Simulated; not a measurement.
## A hypothetical structure for AgS2

This structure for AgS2 is made up. Its elements were placed in a known structure type with a cell scaled to their sizes. What cell does the guess relax to, and how far off was it?

Calculated with an electronic-structure code; DFT, PBE, plane-wave PAW, files of the set soft_1, scalar-relativistic, no spin, cell and ions relaxed at zero pressure; PAW set soft_1, in the first sound run; inputs show where later runs differ.

### 1. Set-up

Symmetry: C2, No. 5, monoclinic system. Conventional cell: a = 4.687 Å, b = 6.178 Å, c = 5.155 Å, α = 90.00°, β = 114.34°, γ = 90.00°. Ag has 4 S at 2.39 to 2.40 Å nearest. Nearest to S lie 1 S at 2.04 Å and 2 Ag at 2.39 to 2.40 Å. Farther neighbours and most contacts between anions are not listed.

### 2. Relaxation of the guess

The guess takes its coordinates from another compound and its volume from a rule, so the cell and any free coordinates are relaxed together.

Input file input.yaml:

```yaml
crystal:
  lattice:
    - [2.3435, -3.089, 0.0]
    - [2.3435, 3.089, 0.0]
    - [-2.124636022, 0.0, 4.69680176]
  atoms:
    - { symbol: Ag, position: [0.2814, 0.7186, 0.5] }
    - { symbol: S, position: [0.9423, 0.9557, 0.7877] }
    - { symbol: S, position: [0.0443, 0.0577, 0.2123] }
kpoints:
  mp_grid: { grid: [8, 8, 6] }
scf:
  occupations: { method: fermi_dirac, width: 0.05 }
hamiltonian:
  xc: pbe
  pseudopotentials: { kind: paw, paw: { folder: soft_1 } }
relax:
  f_tol: 0.015
  max_steps: 70
  cell: {}
output:
  forces: true
  stress: true
```

On the command line:

```sh
$ dft run input.yaml --threads 4 --pin off --max-ram 10240MiB --backend cpu --events-out ev --progress --plain --runs-dir out
```

Numbers of over 12 decimals in the logs are rounded to 6 here.

Output:

```text
Engine: dft, aarch64-unknown-linux-gnu
Pseudopotentials: kind: paw
Pseudopotential: Ag, paw, valence charge 19, recommended cutoff 420 eV (normal), soft_1/Ag.paw
Pseudopotential: S, paw, valence charge 6, recommended cutoff 420 eV (normal), soft_1/S.paw
Functional definition: PBE
  parameter kappa = 0.804
  parameter beta = 0.066725
  exchange = pbe_x(kappa = kappa, mu = beta*pi^2/3)
  correlation = pbe_c(beta = beta)
Crystal: 3 atoms, lattice volume = 68.001 Å³
Basis set: ecut = 420 eV, 1329 PW (Γ), exchange–correlation on 54×54×72 points (8 copies of the dense FFT grid, shifted against one another)
Bands: 20, of which v1, the nominal top of the filled ones, is band 16 counted from 1 (15 counted from 0)
Symmetry: 2 space group operations
Space group: C2 (ITA 5), of the structure as read, at distance tolerance 4.1e-5 Å
k-points: 114 of 384 (time reversal used)
Non-local potential: Ag, projectors of the file, l = 0: 3, l = 1: 2, l = 2: 2, l = 3: 1
Non-local potential: S, projectors of the file, l = 0: 2, l = 1: 2, l = 2: 1
PAW form: soft (Blöchl's): semilocal exchange-correlation on the pseudo side does not see the compensation charge
PAW one-centre angular grid: Ag, 590 points (default); XC on 64 Gauss nodes
PAW one-centre angular grid: S, 110 points (default); XC on 64 Gauss nodes
Initial density: superposition of atomic densities (chi_scale 0.1, normalization cell, long waves kept (reshape's long-wave potential 0.01 eV rms))
Initial wavefunctions: pseudopotential atomic-orbital guess
Functional: x = pbe(κ = 0.804, μ = 0.219515), c = pbe(β = 0.066725)
SCF iter   1: F=—  HF=-9394.239547 eV  |F-HF|=—  |Δ(HF+E_count)|=         —  Δρ=2.86e-2  dr2=4.12e-1  ethr=3.10e-3  ⟨swp⟩=7.3  Hψ=13481  notcnv=0
preconditioner: auto → LDOS  [metal: Δε(μ)=0.032 eV  Ē_g=10.223 eV  σ=0.050 eV  W_gap=0.16  n_scr=12 (ndim 8)  ℏωp=21.6 eV  f_vac=0.049  D(μ)=1.74/eV (n_scr^D=12)  β→1.0]
SCF iter   2: F=—  HF=-9394.248132 eV  |F-HF|=—  |Δ(HF+E_count)|=   8.58e-3  Δρ=1.43e-2  dr2=2.60e-1  ethr=1.33e-3  ⟨swp⟩=3.0  Hψ=5573  notcnv=0
SCF iter   3: F=—  HF=-9394.178083 eV  |F-HF|=—  |Δ(HF+E_count)|=   7.00e-2  Δρ=4.64e-3  dr2=2.03e-2  ethr=8.40e-4  ⟨swp⟩=3.0  Hψ=4781  notcnv=0
SCF iter   4: F=—  HF=-9394.172289 eV  |F-HF|=—  |Δ(HF+E_count)|=   5.79e-3  Δρ=1.07e-3  dr2=1.19e-3  ethr=6.55e-5  ⟨swp⟩=2.6  Hψ=4406  notcnv=0
SCF iter   5: F=—  HF=-9394.172085 eV  |F-HF|=—  |Δ(HF+E_count)|=   2.03e-4  Δρ=7.42e-4  dr2=4.56e-4  ethr=3.83e-6  ⟨swp⟩=2.1  Hψ=3751  notcnv=0
SCF iter   6: F=—  HF=-9394.172005 eV  |F-HF|=—  |Δ(HF+E_count)|=   8.00e-5  Δρ=1.09e-4  dr2=1.18e-5  ethr=1.47e-6  ⟨swp⟩=2.4  Hψ=3641  notcnv=0
SCF iter   7: F=—  HF=-9394.172004 eV  |F-HF|=—  |Δ(HF+E_count)|=   1.42e-6  Δρ=2.38e-5  dr2=2.18e-7  ethr=3.80e-8  ⟨swp⟩=2.2  Hψ=3420  notcnv=0
SCF iter   8: F=-9394.172004 eV  HF=-9394.172004 eV  |F-HF|=3.81e-9  |Δ(HF+E_count)|=   1.88e-7  Δρ=6.81e-6  dr2=2.61e-8  ethr=3.23e-10  ⟨swp⟩=5.4  Hψ=8913  notcnv=0
SCF 1 converged in 8 iterations: F = -9394.172004 eV  dr2 = 2.61e-8
  greatest PAW one-centre occupation: 1.001 electrons in one spin orbital (limit 2), on the Ag atom at site 0 (counted from 0), in its partial waves of l = 0
relax step   1: F+E_penalty+E_count = -9394.17200395 eV  Δ(F+E_penalty+E_count) = +0.000e0 eV  max|allowed force component| = 9.610e-1 eV/Å  Δτ_max = 0.0000 Å  P = +5.175 GPa  Ω = 68.001 Å³  (8 SCF iters, dr2 threshold 1.00e-7 eV, accepted)
Crystal: 3 atoms, lattice volume = 72.539 Å³
Basis set: ecut = 420 eV, 1415 PW (Γ), exchange–correlation on 54×54×72 points (8 copies of the dense FFT grid, shifted against one another)
Initial density: handed on by an earlier stage of this run
Initial wavefunctions: those handed on with the density
iter 1 solved again at ethr=8.49e-5 eV; its pass at ethr=3.10e-3 eV (dr2=2.63e-2 eV) is discarded
SCF iter   1: F=—  HF=-9394.321949 eV  |F-HF|=—  |Δ(HF+E_count)|=         —  Δρ=5.81e-3  dr2=2.83e-2  ethr=8.49e-5  ⟨swp⟩=1.2  Hψ=14420  notcnv=0
preconditioner: auto → LDOS  [metal: Δε(μ)=0.020 eV  Ē_g=9.925 eV  σ=0.050 eV  W_gap=0.10  n_scr=12 (ndim 8)  ℏωp=20.9 eV  f_vac=0.102  D(μ)=1.85/eV (n_scr^D=12)  β→1.0]
SCF iter   2: F=—  HF=-9394.317445 eV  |F-HF|=—  |Δ(HF+E_count)|=   4.50e-3  Δρ=2.93e-3  dr2=6.66e-3  ethr=8.49e-5  ⟨swp⟩=2.1  Hψ=3966  notcnv=0
SCF iter   3: F=—  HF=-9394.315805 eV  |F-HF|=—  |Δ(HF+E_count)|=   1.64e-3  Δρ=1.53e-3  dr2=1.89e-3  ethr=2.15e-5  ⟨swp⟩=2.0  Hψ=4182  notcnv=0
SCF iter   4: F=—  HF=-9394.315337 eV  |F-HF|=—  |Δ(HF+E_count)|=   4.68e-4  Δρ=5.80e-4  dr2=2.64e-4  ethr=6.10e-6  ⟨swp⟩=2.1  Hψ=3386  notcnv=0
SCF iter   5: F=—  HF=-9394.315290 eV  |F-HF|=—  |Δ(HF+E_count)|=   4.65e-5  Δρ=9.53e-5  dr2=8.49e-6  ethr=8.52e-7  ⟨swp⟩=2.3  Hψ=3336  notcnv=0
SCF iter   6: F=-9394.315288 eV  HF=-9394.315288 eV  |F-HF|=7.81e-8  |Δ(HF+E_count)|=   1.98e-6  Δρ=1.61e-5  dr2=1.54e-7  ethr=9.68e-10  ⟨swp⟩=4.7  Hψ=11244  notcnv=0
SCF 2 converged in 6 iterations: F = -9394.315288 eV  dr2 = 1.54e-7
relax step   2: F+E_penalty+E_count = -9394.31528826 eV  Δ(F+E_penalty+E_count) = -1.433e-1 eV  max|allowed force component| = 3.762e-1 eV/Å  Δτ_max = 0.0313 Å  P = +1.515 GPa  Ω = 72.539 Å³  energy of the carried Pulay correction = -1.236e-3 eV  (6 SCF iters, dr2 threshold 3.00e-7 eV, accepted)
Crystal: 3 atoms, lattice volume = 74.340 Å³
Basis set: ecut = 420 eV, 1445 PW (Γ), exchange–correlation on 54×54×72 points (8 copies of the dense FFT grid, shifted against one another)
iter 1 solved again at ethr=2.33e-5 eV; its pass at ethr=3.10e-3 eV (dr2=7.23e-3 eV) is discarded
SCF iter   1: F=—  HF=-9394.351056 eV  |F-HF|=—  |Δ(HF+E_count)|=         —  Δρ=3.08e-3  dr2=7.53e-3  ethr=2.33e-5  ⟨swp⟩=2.1  Hψ=15575  notcnv=0
preconditioner: auto → LDOS  [metal: Δε(μ)=0.037 eV  Ē_g=9.773 eV  σ=0.050 eV  W_gap=0.18  n_scr=16 (ndim 8)  ℏωp=20.7 eV  f_vac=0.106  D(μ)=1.90/eV (n_scr^D=12)  β→1.0]
SCF iter   2: F=—  HF=-9394.349977 eV  |F-HF|=—  |Δ(HF+E_count)|=   1.08e-3  Δρ=1.51e-3  dr2=1.82e-3  ethr=2.33e-5  ⟨swp⟩=2.4  Hψ=3716  notcnv=0
SCF iter   3: F=—  HF=-9394.349498 eV  |F-HF|=—  |Δ(HF+E_count)|=   4.79e-4  Δρ=7.32e-4  dr2=4.51e-4  ethr=5.86e-6  ⟨swp⟩=2.0  Hψ=3940  notcnv=0
SCF iter   4: F=—  HF=-9394.349390 eV  |F-HF|=—  |Δ(HF+E_count)|=   1.08e-4  Δρ=2.54e-4  dr2=5.65e-5  ethr=1.46e-6  ⟨swp⟩=2.8  Hψ=3514  notcnv=0
SCF iter   5: F=—  HF=-9394.349380 eV  |F-HF|=—  |Δ(HF+E_count)|=   9.52e-6  Δρ=4.57e-5  dr2=1.87e-6  ethr=1.82e-7  ⟨swp⟩=2.4  Hψ=3379  notcnv=0
SCF iter   6: F=-9394.349380 eV  HF=-9394.349380 eV  |F-HF|=3.64e-11  |Δ(HF+E_count)|=   3.27e-7  Δρ=6.89e-6  dr2=2.81e-8  ethr=9.68e-10  ⟨swp⟩=5.6  Hψ=9090  notcnv=0
SCF 3 converged in 6 iterations: F = -9394.349380 eV  dr2 = 2.81e-8
relax step   3: F+E_penalty+E_count = -9394.34937972 eV  Δ(F+E_penalty+E_count) = -3.409e-2 eV  max|allowed force component| = 1.650e-1 eV/Å  Δτ_max = 0.0278 Å  P = +0.330 GPa  Ω = 74.340 Å³  energy of the carried Pulay correction = -1.705e-3 eV  (6 SCF iters, dr2 threshold 3.00e-7 eV, accepted)
[... from here on, the SCF cycles and remarks between the steps are left out ...]
relax step   4: F+E_penalty+E_count = -9394.36790246 eV  Δ(F+E_penalty+E_count) = -1.852e-2 eV  max|allowed force component| = 7.548e-2 eV/Å  Δτ_max = 0.0541 Å  P = -0.282 GPa  Ω = 74.170 Å³  energy of the carried Pulay correction = -1.661e-3 eV  (6 SCF iters, dr2 threshold 3.00e-7 eV, accepted)
relax step   5: F+E_penalty+E_count = -9394.38347894 eV  Δ(F+E_penalty+E_count) = -1.558e-2 eV  max|allowed force component| = 6.076e-2 eV/Å  Δτ_max = 0.0389 Å  P = -0.293 GPa  Ω = 72.480 Å³  energy of the carried Pulay correction = -1.221e-3 eV  (6 SCF iters, dr2 threshold 3.00e-7 eV, accepted)
relax step   6: F+E_penalty+E_count = -9394.40915949 eV  Δ(F+E_penalty+E_count) = -2.568e-2 eV  max|allowed force component| = 8.188e-2 eV/Å  Δτ_max = 0.0592 Å  P = -0.044 GPa  Ω = 69.631 Å³  energy of the carried Pulay correction = -4.535e-4 eV  (6 SCF iters, dr2 threshold 3.00e-7 eV, accepted)
relax step   7: F+E_penalty+E_count = -9394.43914924 eV  Δ(F+E_penalty+E_count) = -2.999e-2 eV  max|allowed force component| = 1.395e-1 eV/Å  Δτ_max = 0.0604 Å  P = +0.448 GPa  Ω = 66.934 Å³  energy of the carried Pulay correction = +3.026e-4 eV  (6 SCF iters, dr2 threshold 3.00e-7 eV, accepted)
relax step   8: F+E_penalty+E_count = -9394.46941185 eV  Δ(F+E_penalty+E_count) = -3.026e-2 eV  max|allowed force component| = 2.259e-1 eV/Å  Δτ_max = 0.0648 Å  P = +1.276 GPa  Ω = 64.514 Å³  energy of the carried Pulay correction = +1.007e-3 eV  (6 SCF iters, dr2 threshold 3.00e-7 eV, accepted)
relax step   9: F+E_penalty+E_count = -9394.47048610 eV  Δ(F+E_penalty+E_count) = -1.074e-3 eV  max|allowed force component| = 3.032e-1 eV/Å  Δτ_max = 0.0900 Å  P = +1.082 GPa  Ω = 64.199 Å³  energy of the carried Pulay correction = +1.101e-3 eV  (6 SCF iters, dr2 threshold 3.00e-7 eV, accepted)
relax step  10: F+E_penalty+E_count = -9394.49361418 eV  Δ(F+E_penalty+E_count) = -2.313e-2 eV  max|allowed force component| = 1.025e-1 eV/Å  Δτ_max = 0.0911 Å  P = -0.183 GPa  Ω = 65.045 Å³  energy of the carried Pulay correction = +8.506e-4 eV  (6 SCF iters, dr2 threshold 3.00e-7 eV, accepted)
relax step  11: F+E_penalty+E_count = -9394.49337812 eV  Δ(F+E_penalty+E_count) = +2.361e-4 eV  max|allowed force component| = 5.885e-2 eV/Å  Δτ_max = 0.0206 Å  P = +0.553 GPa  Ω = 64.792 Å³  energy of the carried Pulay correction = +9.251e-4 eV  (4 SCF iters, dr2 threshold 3.00e-7 eV, rejected (line search))
relax step  12: F+E_penalty+E_count = -9394.49514712 eV  Δ(F+E_penalty+E_count) = -1.533e-3 eV  max|allowed force component| = 7.184e-3 eV/Å  Δτ_max = 0.0136 Å  P = -0.106 GPa  Ω = 65.264 Å³  energy of the carried Pulay correction = +7.863e-4 eV  (7 SCF iters, accepted)
relax step  13: F+E_penalty+E_count = -9394.49554252 eV  Δ(F+E_penalty+E_count) = -3.954e-4 eV  max|allowed force component| = 1.273e-3 eV/Å  Δτ_max = 0.0088 Å  P = -0.001 GPa  Ω = 65.199 Å³  energy of the carried Pulay correction = +8.052e-4 eV  (4 SCF iters, dr2 threshold 1.28e-7 eV, accepted)
relax step  14: F+E_penalty+E_count = -9394.50308797 eV  Δ(F+E_penalty+E_count) = -7.545e-3 eV  max|allowed force component| = 7.799e-4 eV/Å  Δτ_max = 0.0000 Å  P = +0.182 GPa  Ω = 65.199 Å³  stress off target by 4.32e-1 GPa  SCF on the basis re-selected at this cell (its energy is not comparable with the rows above)  (7 SCF iters)
relax step  15: F+E_penalty+E_count = -9394.50451986 eV  Δ(F+E_penalty+E_count) = -1.432e-3 eV  max|allowed force component| = 1.089e-3 eV/Å  Δτ_max = 0.0071 Å  P = +0.013 GPa  Ω = 65.383 Å³  energy of the carried Pulay correction = -5.043e-5 eV  (4 SCF iters, dr2 threshold 3.00e-7 eV, accepted)
relax step  16: F+E_penalty+E_count = -9394.50477750 eV  Δ(F+E_penalty+E_count) = -2.576e-4 eV  max|allowed force component| = 9.930e-3 eV/Å  Δτ_max = 0.0055 Å  P = +0.008 GPa  Ω = 65.362 Å³  energy of the carried Pulay correction = -4.770e-5 eV  (5 SCF iters, dr2 threshold 2.57e-8 eV, accepted)
iter 1 solved again at ethr=2.49e-6 eV; its pass at ethr=3.10e-3 eV (dr2=7.71e-4 eV) is discarded
SCF iter   1: F=—  HF=-9394.504789 eV  |F-HF|=—  |Δ(HF+E_count)|=         —  Δρ=4.83e-5  dr2=1.17e-7  ethr=2.49e-6  ⟨swp⟩=3.2  Hψ=18970  notcnv=0
eigensolver tolerance schedule: the retry pair's looser diagonalisation over-reported the residual by 6591.41 of it (diagonalisation noise at an unbounded share of the residual, at the tolerance the schedule requests for it); recorded, not acted on — ethr = c·dr2/N_el stays at c = 1.0e-1
SCF iter   2: F=—  HF=-9394.504822 eV  |F-HF|=—  |Δ(HF+E_count)|=   3.26e-5  Δρ=8.18e-6  dr2=4.19e-8  ethr=3.77e-10  ⟨swp⟩=4.0  Hψ=5938  notcnv=0
SCF iter   3: F=—  HF=-9394.504822 eV  |F-HF|=—  |Δ(HF+E_count)|=   1.97e-8  Δρ=2.45e-6  dr2=2.83e-9  ethr=1.35e-10  ⟨swp⟩=2.2  Hψ=3709  notcnv=0
SCF iter   4: F=—  HF=-9394.504822 eV  |F-HF|=—  |Δ(HF+E_count)|=   6.40e-9  Δρ=5.83e-7  dr2=3.34e-10  ethr=9.14e-12  ⟨swp⟩=2.2  Hψ=4031  notcnv=0
SCF iter   5: F=-9394.504822 eV  HF=-9394.504822 eV  |F-HF|=5.46e-12  |Δ(HF+E_count)|=  7.64e-11  Δρ=1.98e-7  dr2=1.51e-11  ethr=1.00e-12  ⟨swp⟩=6.0  Hψ=12935  notcnv=0
SCF 17 converged in 5 iterations: F = -9394.504822 eV  dr2 = 1.51e-11
relax step  17: F+E_penalty+E_count = -9394.50482163 eV  Δ(F+E_penalty+E_count) = -4.413e-5 eV  max|allowed force component| = 9.918e-3 eV/Å  Δτ_max = 0.0000 Å  P = +0.008 GPa  Ω = 65.362 Å³  stress off target by 4.07e-2 GPa  SCF on the basis re-selected at this cell (its energy is not comparable with the rows above)  (5 SCF iters)
basis re-selected at this cell: Δ(F+E_penalty+E_count) = -4.413e-5 eV, ΔP = -0.000 GPa vs the last step (what re-selecting the basis moved, of the pressure what is left beyond the Pulay correction that the steps carried, after the strain that the cell walked since its last selection, with what the two solves' SCF thresholds leave and, on support functions, any second-order correction that the steps lacked; it is no m [...]
SCF converged after 5 iterations
Free energy (F): -9394.504822 eV
Harris-Foulkes:  -9394.504822 eV  (|F-HF|=5.46e-12)
Internal energy: -9394.494610 eV  (E = F + TS)
E sigma→0 (E₀):  -9394.499716 eV
Entropy (-TS):   -0.010211 eV (-3.404 meV/atom)
Fermi energy:    7.720071 eV
--- Per-component energies (eV) ---
  E_band       = -400.186675
  E_kinetic    = 676.283955
  E_local      = -3672.670608  (includes V_loc(G=0)·N_el)
  E_nonlocal   = 102.011842
  E_hartree    = 1688.796919
  E_xc         = -334.383581
  E_vxc        = -363.397234  (∫ρ·V_xc dr)
  E_paw        = -5172.962991  (= ΣΔE_a)
  E_vpaw       = -520.009106  (= ΣTr[D̂ρ^β])
  E_aug_tail   = 0.000382  (compensation charges beyond the density's cutoff)
  E_ewald      = -2681.570528
  E_smearing   = -0.010211  (= −TS)
  E_closure    = -0.000000  (closes the sum)
  Σ components = -9394.504822   (vs F -9394.504822, Δ=0.00e0)
--- Forces (eV/Å), atoms counted from 1 ---
  atom   1  Ag    -0.00000000     0.00247896    -0.00000000
  atom   2  S     -0.00033161    -0.00123956     0.00991786
  atom   3  S      0.00033161    -0.00123956    -0.00991786
  max |Σ_I F_I| component: 1.56e-7 eV/Å
--- Stress (GPa, compression-positive) ---
        0.037094      -0.000000       0.015628
       -0.000000       0.012317      -0.000000
        0.015628      -0.000000      -0.026505
  P = ⅓ Tr σ = 0.0076 GPa (0.076 kbar)
--- Relaxed structure (15 steps of the walk, 14 accepted, 2 SCFs on fresh bases) ---
  F+E_penalty+E_count = -9394.50482163 eV   max|allowed force component| = 9.918e-3 eV/Å   (the final SCF, on the basis selected at the relaxed cell)
  cell:  # Å, volume = 65.3621 Å³
    - [1.916817, -3.387997, 0.383714]
    - [1.916817, 3.387997, 0.383714]
    - [-0.968768, -4.548816446057168e-18, 4.838437]
  atoms:
    - { symbol: Ag, position: [0.311612, 0.688388, 0.5] }
    - { symbol: S, position: [0.978027, 1.021639, 0.796585] }
    - { symbol: S, position: [-0.021639, 0.021973, 0.203415] }
```

Elapsed: 56 s, on 4 threads of Arm Neoverse V1, shared host; peak memory 0.49 GiB.

This run has no spin polarisation although its electron count is odd.

Relaxation path:

```tsv
step	energy less that of the first step (eV)	largest force component (eV/Å)	pressure (GPa)	volume (Å³)
1	0.0000	0.9610	5.18	68.00
2	-0.1433	0.3762	1.52	72.54
3	-0.1774	0.1650	0.33	74.34
4	-0.1959	0.0755	-0.28	74.17
5	-0.2115	0.0608	-0.29	72.48
6	-0.2372	0.0819	-0.04	69.63
7	-0.2671	0.1395	0.45	66.93
8	-0.2974	0.2259	1.28	64.51
9	-0.2985	0.3032	1.08	64.20
10	-0.3216	0.1025	-0.18	65.04
11	-0.3214	0.0588	0.55	64.79
12	-0.3231	0.0072	-0.11	65.26
13	-0.3235	0.0013	0.00	65.20
14*	-0.3311	0.0008	0.18	65.20
15	-0.3325	0.0011	0.01	65.38
16	-0.3328	0.0099	0.01	65.36
17*	-0.3328	0.0099	0.01	65.36
```

Relaxation steps marked * repeat the geometry before them on a plane-wave basis chosen anew for their cell, so energy and pressure can jump there. Relaxation step 11 was tried and not accepted.

The run keeps the 2 symmetry operations that it works with, so distortions that break them were not tested.

```tsv
cell as run	before	after	change
a (Å)	3.877	3.912	+0.9 %
b (Å)	3.877	3.912	+0.9 %
c (Å)	5.155	4.934	-4.3 %
α (°)	104.42	90.00	-13.8 %
β (°)	104.42	90.00	-13.8 %
γ (°)	105.63	120.03	+13.6 %
volume (Å³/atom)	22.67	21.79	-3.9 %
```

The atoms that moved most (Å, as changes of fractional coordinates times the final cell):

```tsv
atom	dx	dy	dz	length
S3	-0.186	0.102	-0.082	0.228
S2	0.186	0.102	0.082	0.228
Ag1	0.000	-0.205	0.000	0.205
```

Final coordinates:

```
Ag S
1.0
     1.91682   -3.38800    0.38371
     1.91682    3.38800    0.38371
    -0.96877    0.00000    4.83844
Ag S
1 2
Cartesian
  1.4324 1.2765 2.8029
  3.0613 0.1478 4.6215
  -0.1964 0.1478 0.9843
```

Numbers from this step:

```
free energy             : -9394.5048 eV
energy at zero smearing : -9394.4997 eV
smearing term TS        : 0.01021 eV
Fermi energy            : 7.720 eV
electrons               : 31
symmetry operations     : 2
pressure                : 0.007635 GPa
```

The shortest distance of each pair, which need not be the same contact before and after:

```tsv
pair	guess (Å)	relaxed (Å)
S–S	2.039	2.007
Ag–S	2.391	2.690
Ag–Ag	3.877	3.910
```

The relaxation ends with a largest force component of 0.0099 eV/Å and a pressure of 0.01 GPa.

(Part 1 of 2 ends here.)

[Logs are printed without paths, hosts, clocks, repeated set-up lines and the standing remarks that a program may print on its own settings, such as how far it seeks lower states.]

[Hosts, paths, dates, database ids (printed as entryN), source tags and the programs' standing remarks are cut or masked in the printed files.]
